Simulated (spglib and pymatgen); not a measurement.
Input:

```
CELL_PARAMETERS angstrom
      2.80569     1.61987     4.12498
     -2.80569     1.61987     4.12498
      0.00000    -3.23973     4.12498
ATOMIC_POSITIONS crystal
  Ca 0.87205 0.87205 0.87205
  Ca 0.12795 0.12795 0.12795
  Ge 0.50000 0.50000 0.50000
  Pd 0.50000 0.50000 0.00000
  Pd 0.00000 0.50000 0.50000
  Pd 0.50000 0.00000 0.50000
```

Task: What is the symmetry of this crystal? Give space group, standard cell and sites.

Result: Trigonal, point group -3m, Pearson symbol hR6; the primitive cell holds 6 atoms. Sites, in one of the equivalent choices of origin:

Space group R-3m, hexagonal axes (No. 166); a = b = 5.611 Å, c = 12.375 Å, α = β = 90.00°, γ = 120.00°

| atom | site | symmetry | x | y | z |
|---|---|---|---|---|---|
| Ca | 6c | 3m | 0.0000 | 0.0000 | 0.1279 |
| Ge | 3b | -3m | 0.0000 | 0.0000 | 0.5000 |
| Pd | 9e | .2/m | 0.0000 | 0.5000 | 0.0000 |

Structure: Materials Project mp-1071127, relaxed with DFT. (spglib and pymatgen; tolerance 0.01 Å.)
